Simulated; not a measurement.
# KBaBr2F (perovskite-derived) (P4/mmm): a band-gap study from PBE to G0W0 at the band limit, part 2 of 2

The study climbs from cheap functionals to G0W0 on KBaBr2F (perovskite-derived) (P4/mmm) and then asks what each convergence step is worth.

Density functionals, hybrids, G0W0, plane waves, PAW. Known limits of the many-body steps: not at the basis limit; no spin-orbit coupling; coarse k mesh.

So far. Step 4 (PBE+SOC): The gap stands −0.12 eV against PBE, and the valence top moves to Γ. Step 5 (HSE06): The gap stands +1.10 eV against PBE.

### Step 6. G0W0, 2×2×4 mesh, 152 empty bands, screening to 48 eV

G0W0 replaces the xc potential by the self-energy, built once from these orbitals. Only a window of levels is corrected, while the sums run over the empty bands that the input names.

This step: G0W0 on PBE, plane waves, PAW.

input.yaml reads:

```yaml
crystal:
  lattice:
    - [6.4119189133, 0.0, 0.0]
    - [0.0, 6.4119189133, 0.0]
    - [0.0, 0.0, 4.9018943281]
  atoms:
    - { symbol: K, position: [0.0, 0.0, 0.0] }
    - { symbol: Ba, position: [0.5, 0.5, 0.5] }
    - { symbol: Br, position: [0.0, 0.5, 0.5] }
    - { symbol: F, position: [0.5, 0.5, 0.0] }
    - { symbol: Br, position: [0.5, 0.0, 0.5] }
kpoints:
  mp_grid: { grid: [2, 2, 4] }
hamiltonian:
  xc: pbe
scf:
  occupations: { method: fixed }
gw:
  n_empty_bands: 152
  ecut_chi: 48
  qp_bands: [v2, c2]
  qp_kpoints: band_edges
  screening: { model: contour_deformation }
```

The run is started by

```sh
dft run input.yaml --threads 4 --pin off --max-ram 17510MiB --backend cpu --events-out ev --progress --plain --runs-dir out
```

Numbers of over 12 decimals in the logs are rounded to 6 here.

Log:

```text
[...]
Crystal: 5 atoms, lattice volume = 201.530 Å³
Basis set: ecut = 420 eV, 3957 PW (Γ)
Bands: 25, of which v1, the nominal top of the filled ones, is band 20 counted from 1 (19 counted from 0)
Symmetry: 16 space group operations
[...]
k-points: 9 of 16
[...]
1    22      6.0854    -4.5343    -3.0477    -8.7620  0.8447     7.2815     7.2654  root
[...]
8    19      0.2544   -20.3802     3.0122   -15.7816  0.7899    -1.3780    -1.3320  root
     8    20      0.5982   -19.1506     2.4428   -15.3146  0.7991    -0.8260    -0.7950  root
     8    21      6.1344    -2.5479    -2.7530    -6.0912  0.8591     6.9318     6.9247  root
     8    22      7.1369    -3.1883    -2.8084    -7.0674  0.8566     8.2212     8.2076  root
[key lines of the parts left out:]
SCF converged after 6 iterations
Free energy (F): -13871.185754 eV
Fermi energy:    0.598179 eV
```

Elapsed: 19 s, on 4 threads of Arm Neoverse V1, shared host; peak memory 0.76 GiB; 70 s of CPU time.

Numbers from this step:

| Property | Result |
| --- | --- |
| bands summed | 172 |
| RPA ε∞ on this mesh (eigenvalues) | 2.140, 2.500, 2.500 |
| plane waves in the screening matrix | 161 |
| G0W0 gap on the mesh | 5.879 eV |
| k of the valence top | -0.5, -0.5, -0.5 |
| k of the conduction bottom | 0, 0, 0 |
| starting gap on the mesh | 3.822 eV |
| least direct G0W0 gap on the computed points | 5.932 eV |

The gap on the mesh goes from 3.82 eV to 5.88 eV, a correction of +2.06 eV. Between the two edge states, bare exchange in place of the xc potential would open the gap by 7.17 eV, and correlation takes back 5.11 eV.

### Step 7. G0W0, 2×2×4 mesh, 601 empty bands, screening to 120 eV

Another rung: the empty bands reach about as high as the screening cutoff, so the two stay in balance.

Changes to input.yaml since step 6:

```diff
@@ -18,4 +18,4 @@
 gw:
-  n_empty_bands: 152
-  ecut_chi: 48
+  n_empty_bands: 601
+  ecut_chi: 120.0
   qp_bands: [v2, c2]
```

Log:

```text
[...]
Crystal: 5 atoms, lattice volume = 201.530 Å³
Basis set: ecut = 420 eV, 3957 PW (Γ)
Bands: 25, of which v1, the nominal top of the filled ones, is band 20 counted from 1 (19 counted from 0)
Symmetry: 16 space group operations
[...]
k-points: 9 of 16
[...]
SCF iter   1: F=—  HF=-13871.187118 eV  |F-HF|=—  |Δ(HF+E_count)|=         —  Δρ=1.23e-3  dr2=5.39e-3  ethr=1.77e-3  ⟨swp⟩=5.6  Hψ=1042  notcnv=0  defer=23
[...]
SCF iter   6: F=-13871.185754 eV  HF=-13871.185754 eV  |F-HF|=6.34e-8  |Δ(HF+E_count)|=   8.63e-7  Δρ=5.15e-6  dr2=8.24e-8  ethr=2.50e-10  ⟨swp⟩=10.7  Hψ=1415  notcnv=0
SCF 1 converged in 6 iterations: F = -13871.185754 eV  dr2 = 8.24e-8
[...]
G₀W₀ screening: q 1/9
[... further progress lines ...]
SCF converged after 6 iterations
Free energy (F): -13871.185754 eV
[...]
Internal energy: -13871.185754 eV  (E = F + TS)
E sigma→0 (E₀):  -13871.185754 eV
Fermi energy:    0.598179 eV
[...]
--- Band table (eV; the first three rows and the last of 9) ---
  k-point 0: bands = [... 16 lower, 0.4765, 0.5109, 0.5109, 0.5933, 4.4204, 5.9093, 6.7846, 7.2143, ... 1 higher]
  k-point 1: bands = [... 16 lower, 0.1929, 0.3886, 0.5235, 0.5235, 5.0897, 6.0854, 7.1025, 7.1025, ... 1 higher]
  k-point 2: bands = [... 16 lower, 0.0878, 0.2033, 0.5364, 0.5364, 6.1658, 6.3093, 6.9942, 6.9942, ... 1 higher]
  k-point 8: bands = [... 16 lower, -0.2902, 0.2544, 0.2544, 0.5982, 6.1344, 7.1369, 7.3251, 7.3251, ... 1 higher]
[...]
0    19      0.5109   -19.7395     2.0696   -15.8555  0.7945    -1.3582    -1.3035  root
     0    20      0.5933   -19.1035     2.1089   -15.1445  0.7902    -1.3181    -1.2568  root
     0    21      4.4204    -3.1279    -2.7277    -6.4573  0.8612     5.0256     5.0221  root
     0    22      5.9093    -4.3544    -3.2101    -8.4954  0.8450     6.8498     6.8403  root
     1    19      0.5235   -19.7524     2.0601   -15.8798  0.7947    -1.3433    -1.2890  root
     1    20      0.5235   -19.7524     2.0601   -15.8798  0.7947    -1.3433    -1.2890  root
     1    21      5.0897    -3.6127    -2.7894    -7.0523  0.8559     5.7444     5.7399  root
     1    22      6.0854    -4.5343    -3.2741    -8.7620  0.8429     7.0491     7.0390  root
     2    19      0.5364   -19.7698     2.0516   -15.9078  0.7949    -1.3280    -1.2740  root
     2    20      0.5364   -19.7698     2.0516   -15.9078  0.7949    -1.3280    -1.2740  root
     2    21      6.1658    -3.5409    -2.9156    -7.1413  0.8512     6.8560     6.8506  root
     2    22      6.3093    -4.8440    -3.3725    -9.1980  0.8394     7.3018     7.2908  root
     3    19      0.4617   -18.7878     2.1090   -14.8178  0.7900    -1.4627    -1.3993  root
     3    20      0.5199   -19.0965     2.1493   -15.0909  0.7901    -1.3988    -1.3364  root
     3    21      5.5798    -4.1710    -2.7724    -7.6688  0.8510     6.3111     6.3052  root
     3    22      6.3366    -3.9229    -2.9681    -7.5769  0.8523     7.0277     7.0225  root
     4    19      0.3340   -19.6563     2.4599   -15.3321  0.7856    -1.5960    -1.5304  root
     4    20      0.4296   -19.8365     2.0856   -15.9248  0.7957    -1.4517    -1.3965  root
     4    21      6.0382    -4.2864    -2.8285    -7.8557  0.8478     6.7855     6.7790  root
     4    22      6.8103    -4.5340    -3.1254    -8.5026  0.8462     7.6619     7.6535  root
     5    19      0.2162   -20.3962     2.7658   -15.7595  0.7815    -1.7226    -1.6545  root
     5    20      0.4466   -19.8369     2.0681   -15.9439  0.7959    -1.4332    -1.3783  root
     5    21      6.5860    -4.1048    -2.8716    -7.7991  0.8478     7.4171     7.4087  root
     5    22      7.0457    -5.8878    -3.0398   -10.0320  0.8380     8.1646     8.1501  root
[...]
7    19      0.3488   -19.6917     2.4571   -15.3687  0.7855    -1.5828    -1.5171  root
     7    20      0.5711   -19.0744     2.0308   -15.2344  0.7910    -1.2949    -1.2380  root
     7    21      6.4978    -3.7040    -2.9189    -7.3909  0.8486     7.2732     7.2658  root
     7    22      7.1494    -3.8988    -2.9631    -7.7749  0.8482     8.0727     8.0624  root
     8    19      0.2544   -20.3802     2.7250   -15.7816  0.7819    -1.6871    -1.6192  root
     8    20      0.5982   -19.1506     2.0296   -15.3146  0.7910    -1.2646    -1.2082  root
     8    21      6.1344    -2.5479    -2.8265    -6.0912  0.8587     6.8570     6.8512  root
     8    22      7.1369    -3.1883    -2.9518    -7.0674  0.8552     8.0743     8.0643  root
```

Elapsed: 3.5 min, on 4 threads; peak memory 3 GiB.

Numbers from this step:

| Quantity | Value |
| --- | --- |
| bands summed | 621 |
| RPA ε∞ on this mesh (eigenvalues) | 2.135, 2.490, 2.490 |
| plane waves in the screening matrix | 613 |
| q-points in the mesh | 16 |
| G0W0 gap on the mesh | 6.230 eV |
| k of the valence top | -0.5, -0.5, -0.5 |
| k of the conduction bottom | 0, 0, 0 |
| starting gap on the mesh | 3.822 eV |
| Z at the valence top | 0.7910 |
| Z at the conduction bottom | 0.8612 |
| least direct G0W0 gap on the computed points | 6.279 eV |

Against the run with 2×2×4 mesh, 152 empty bands, screening to 48 eV, the gap moves by +0.35 eV.

Limits: finite bands, cutoff and mesh; no spin-orbit coupling; coarse k mesh. v1 is the top filled band, c1 the lowest empty one. Levels before and after the correction, in eV, zero at the valence-band top of each column:

```
           conduction bottom  valence top
Kohn-Sham               3.82         0.00
     G0W0               6.23         0.00
```

```
                         level  occupation  energy (eV)
Kohn-Sham                 Γ v2           2       -0.087
Kohn-Sham                 Γ v1           2       -0.005
Kohn-Sham                 Γ c1           0        3.822
Kohn-Sham                 Γ c2           0        5.311
Kohn-Sham  (-0.5 -0.5 -0.5) v2           2       -0.344
Kohn-Sham  (-0.5 -0.5 -0.5) v1           2        0.000
Kohn-Sham  (-0.5 -0.5 -0.5) c1           0        5.536
Kohn-Sham  (-0.5 -0.5 -0.5) c2           0        6.539
     G0W0                 Γ v2           2       -0.095
     G0W0                 Γ v1           2       -0.049
     G0W0                 Γ c1           0        6.230
     G0W0                 Γ c2           0        8.049
     G0W0  (-0.5 -0.5 -0.5) v2           2       -0.411
     G0W0  (-0.5 -0.5 -0.5) v1           2        0.000
     G0W0  (-0.5 -0.5 -0.5) c1           0        8.059
     G0W0  (-0.5 -0.5 -0.5) c2           0        9.272
```

How the two edges are built up, in eV (the quasiparticle level is the starting level plus Σx plus Σc less Vxc):

```
      run               edge  start      Σx     Σc     Vxc     Z     QP
172 bands        valence top   0.60  -19.15   2.44  -15.31  0.80  -0.80
172 bands  conduction bottom   4.42   -3.13  -2.67   -6.46  0.86   5.08
621 bands        valence top   0.60  -19.15   2.03  -15.31  0.79  -1.21
621 bands  conduction bottom   4.42   -3.13  -2.73   -6.46  0.86   5.02
```

### Step 8. The ladder

Times are wall times on 4 threads of Arm Neoverse V1, shared host, good to a factor of about two. G0W0 rows are gaps on the mesh, lowered by the amount that the mesh misses the start's edges, a rough step that assumes the same correction there.

```
                     level  gap (eV)  least direct gap (eV)     time
                       PBE      3.83                   3.84      6 s
                   PBE+SOC      3.71                   3.71     27 s
                     HSE06      4.93                   4.97     41 s
G0W0@PBE (152 empty bands)      5.88                      -     19 s
G0W0@PBE (601 empty bands)      6.23                      -  3.5 min
```

### Step 9. Adding up the best estimate

```
                                                                   term      eV  running total (eV)
                                             G0W0 on the mesh, top rung   6.230               6.230
to the limit, by a line in one over the bands through the two top rungs  +0.135               6.365
                                            spin-orbit change, from PBE  −0.120               6.245
```

### Step 10. What came out

```json
{
 "PBE gap": "3.83 eV, indirect (only 4 meV under the direct gap)",
 "HSE06": "4.93 eV",
 "G0W0, top rung on the mesh": "6.23 eV",
 "best estimate, G0W0@PBE with spin-orbit change": "6.25 eV",
 "GW settings of the top rung": "2×2×4 mesh, 601 empty bands, screening to 120 eV",
 "known limits": "one-shot GW, static lattice; one k mesh, untested; coarse k mesh"
}
```

What this shows: The best estimate for G0W0@PBE is 6.25 eV, direct by PBE+SOC, against 3.71 eV at the start (both with spin-orbit coupling). The limit rests on the two highest rungs, unchecked by another pair. Among the functionals HSE06 comes nearest: −1.43 eV from the estimate without its spin-orbit term (6.36 eV). The coupling also moves a band edge to another k point, so its change of the gap does not carry over to G0W0 exactly. All runs took 5.4 min, 72 % of it in G0W0. The 2×2×4 mesh is coarse for this cell (its supercell is 13 Å along the shortest edge). The RPA ε∞ on it, from the PBE start, is 2.13 and 2.49; such meshes misread the long-range screening, most where the gap is narrow.

[Paths, hosts, dates, memory and timing lines, banners, echoed tables and standing remarks are left out of the program output.]

[Logs are printed without paths, hosts, clocks, repeated set-up lines and the standing remarks that a program may print on its own settings, such as how far it seeks lower states.]

[Runs of the session that timed out or met a known fault of the program may be left out.]

[Cells called generated may have been cut or substituted from an entry of the Crystallography Open Database or the Materials Project.]

[Hosts, paths, dates, database ids (printed as entryN), source tags and the programs' standing remarks are cut or masked in the printed files.]
